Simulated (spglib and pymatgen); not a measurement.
K2BeF4: a form to analyse

This cell was written in a non-standard basis with a shifted origin.

```cif
data_Be4F16K8
_chemical_formula_sum 'Be4 F16 K8'
_space_group_name_H-M_alt 'P 1'
_space_group_IT_number 1
_cell_length_a 11.59722
_cell_length_b 7.40097
_cell_length_c 10.05306
_cell_angle_alpha 90.000
_cell_angle_beta 150.095
_cell_angle_gamma 90.000
loop_
_space_group_symop_operation_xyz
  'x, y, z'
loop_
_atom_site_label
_atom_site_type_symbol
_atom_site_fract_x
_atom_site_fract_y
_atom_site_fract_z
_atom_site_occupancy
Be1 Be 0.69678 0.36738 0.14864 1
Be2 Be 0.19678 0.32494 0.14864 1
Be3 Be 0.69678 0.86738 0.48232 1
Be4 Be 0.19678 0.82494 0.48232 1
F1 F 0.21755 0.11675 0.16627 1
F2 F 0.96867 0.38655 0.99224 1
F3 F 0.69477 0.78214 0.62463 1
F4 F 0.19477 0.91018 0.62463 1
F5 F 0.41101 0.40455 0.43828 1
F6 F 0.46867 0.80577 0.18250 1
F7 F 0.41101 0.90455 0.62114 1
F8 F 0.96867 0.88655 0.18250 1
F9 F 0.91101 0.78777 0.62114 1
F10 F 0.19477 0.41018 0.00231 1
F11 F 0.71755 0.57557 0.16627 1
F12 F 0.69477 0.28214 0.00231 1
F13 F 0.46867 0.30577 0.99224 1
F14 F 0.21755 0.61675 0.50623 1
F15 F 0.91101 0.28777 0.43828 1
F16 F 0.71755 0.07557 0.50623 1
K1 K 0.69856 0.93613 0.15434 1
K2 K 0.69856 0.43613 0.48018 1
K3 K 0.18706 0.09289 0.86094 1
K4 K 0.19856 0.25619 0.48018 1
K5 K 0.68706 0.59943 0.86094 1
K6 K 0.68706 0.09943 0.75058 1
K7 K 0.19856 0.75619 0.15434 1
K8 K 0.18706 0.59289 0.75058 1
```

Task: Reduce this cell to its standard setting and name the space group.

Result: Orthorhombic, point group mm2, Pearson symbol oP28; the primitive cell holds 28 atoms. Sites, in one of the equivalent choices of origin:

Space group Pna2₁ (No. 33); a = 7.4010 Å, b = 10.0531 Å, c = 5.7820 Å, α = β = γ = 90.00°

```json
[
 {"atom": "K", "site": "4a", "symmetry": "1", "x": "0.1600", "y": "0.0871", "z": "0.2486"},
 {"atom": "K", "site": "4a", "symmetry": "1", "x": "0.0033", "y": "0.3052", "z": "0.7601"},
 {"atom": "Be", "site": "4a", "symmetry": "1", "x": "0.2288", "y": "0.4168", "z": "0.2504"},
 {"atom": "F", "site": "4a", "symmetry": "1", "x": "0.3084", "y": "0.3414", "z": "0.0362"},
 {"atom": "F", "site": "4a", "symmetry": "1", "x": "0.2904", "y": "0.3451", "z": "0.4785"},
 {"atom": "F", "site": "4a", "symmetry": "1", "x": "0.0206", "y": "0.4200", "z": "0.2297"},
 {"atom": "F", "site": "4a", "symmetry": "1", "x": "0.1860", "y": "0.0612", "z": "0.7524"}
]
```

Structure: Materials Project mp-1192639, relaxed with DFT. By spglib and pymatgen, symprec 0.01 Å.
